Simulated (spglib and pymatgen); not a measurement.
# Er2WO6 in P2/c

Space group P2/c (No. 13); a = 7.5689 Å, b = 5.2907 Å, c = 11.2674 Å, α = γ = 90.00°, β = 104.71°

| atom | site | symmetry | x | y | z |
|---|---|---|---|---|---|
| Er | 4g | 1 | 0.2034 | 0.1846 | 0.5783 |
| Er | 2f | 2 | 0.5000 | 0.3170 | 0.2500 |
| Er | 2e | 2 | 0.0000 | 0.2610 | 0.2500 |
| W | 4g | 1 | 0.2782 | 0.7447 | 0.3864 |
| O | 4g | 1 | 0.2114 | 0.5377 | 0.2268 |
| O | 4g | 1 | 0.0613 | 0.0402 | 0.8961 |
| O | 4g | 1 | 0.2892 | 0.0175 | 0.2710 |
| O | 4g | 1 | 0.3670 | 0.1531 | 0.0495 |
| O | 4g | 1 | 0.4883 | 0.6413 | 0.1136 |
| O | 4g | 1 | 0.1505 | 0.4694 | 0.4302 |

Problem. Expand the sites to the full conventional cell.

Solution. 36 atoms, in fractional coordinates:

```json
[
 {"atom": "Er", "x": "0.2034", "y": "0.1846", "z": "0.5783"},
 {"atom": "Er", "x": "0.2034", "y": "0.8154", "z": "0.0783"},
 {"atom": "Er", "x": "0.7966", "y": "0.1846", "z": "0.9217"},
 {"atom": "Er", "x": "0.7966", "y": "0.8154", "z": "0.4217"},
 {"atom": "Er", "x": "0.5000", "y": "0.3170", "z": "0.2500"},
 {"atom": "Er", "x": "0.5000", "y": "0.6830", "z": "0.7500"},
 {"atom": "Er", "x": "0.0000", "y": "0.2610", "z": "0.2500"},
 {"atom": "Er", "x": "0.0000", "y": "0.7390", "z": "0.7500"},
 {"atom": "W", "x": "0.2782", "y": "0.2553", "z": "0.8864"},
 {"atom": "W", "x": "0.2782", "y": "0.7447", "z": "0.3864"},
 {"atom": "W", "x": "0.7218", "y": "0.2553", "z": "0.6136"},
 {"atom": "W", "x": "0.7218", "y": "0.7447", "z": "0.1136"},
 {"atom": "O", "x": "0.2114", "y": "0.4623", "z": "0.7268"},
 {"atom": "O", "x": "0.2114", "y": "0.5377", "z": "0.2268"},
 {"atom": "O", "x": "0.7886", "y": "0.4623", "z": "0.7732"},
 {"atom": "O", "x": "0.7886", "y": "0.5377", "z": "0.2732"},
 {"atom": "O", "x": "0.0613", "y": "0.0402", "z": "0.8961"},
 {"atom": "O", "x": "0.0613", "y": "0.9598", "z": "0.3961"},
 {"atom": "O", "x": "0.9387", "y": "0.0402", "z": "0.6039"},
 {"atom": "O", "x": "0.9387", "y": "0.9598", "z": "0.1039"},
 {"atom": "O", "x": "0.2892", "y": "0.0175", "z": "0.2710"},
 {"atom": "O", "x": "0.2892", "y": "0.9825", "z": "0.7710"},
 {"atom": "O", "x": "0.7108", "y": "0.0175", "z": "0.2290"},
 {"atom": "O", "x": "0.7108", "y": "0.9825", "z": "0.7290"},
 {"atom": "O", "x": "0.3670", "y": "0.1531", "z": "0.0495"},
 {"atom": "O", "x": "0.3670", "y": "0.8469", "z": "0.5495"},
 {"atom": "O", "x": "0.6330", "y": "0.1531", "z": "0.4505"},
 {"atom": "O", "x": "0.6330", "y": "0.8469", "z": "0.9505"},
 {"atom": "O", "x": "0.4883", "y": "0.3587", "z": "0.6136"},
 {"atom": "O", "x": "0.4883", "y": "0.6413", "z": "0.1136"},
 {"atom": "O", "x": "0.5117", "y": "0.3587", "z": "0.8864"},
 {"atom": "O", "x": "0.5117", "y": "0.6413", "z": "0.3864"},
 {"atom": "O", "x": "0.1505", "y": "0.4694", "z": "0.4302"},
 {"atom": "O", "x": "0.1505", "y": "0.5306", "z": "0.9302"},
 {"atom": "O", "x": "0.8495", "y": "0.4694", "z": "0.0698"},
 {"atom": "O", "x": "0.8495", "y": "0.5306", "z": "0.5698"}
]
```

Structure: Materials Project mp-17201, relaxed with DFT. Worked out with spglib and pymatgen to 0.01 Å.
